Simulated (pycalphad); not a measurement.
Computed with pycalphad from the COST 507 light-alloy database (1999), at 1 atm. The database dates from 1999; later assessments differ in places, in temperatures and in the compounds included. Phase fractions are per mole of atoms.

Problem. Give the equilibrium state of Al-5.76Sn-9.28Zn (at.%) at 640 K.

Solution. fcc, fraction 0.909, with 0.03 Sn, 7.5 Zn at.%; liquid, fraction 0.091, with 62.9 Sn, 26.8 Zn at.%.

Problem. Give the equilibrium state of Al-5.76Sn-9.28Zn (at.%) at 380 K.

Solution. fcc, fraction 0.867, with <0.01 Sn, 2.0 Zn at.%; hcp (Zn), fraction 0.075, with <0.01 Sn, 99.86 Zn at.%; bct (Sn), fraction 0.058, with 99.52 Sn, 0.33 Zn at.%.
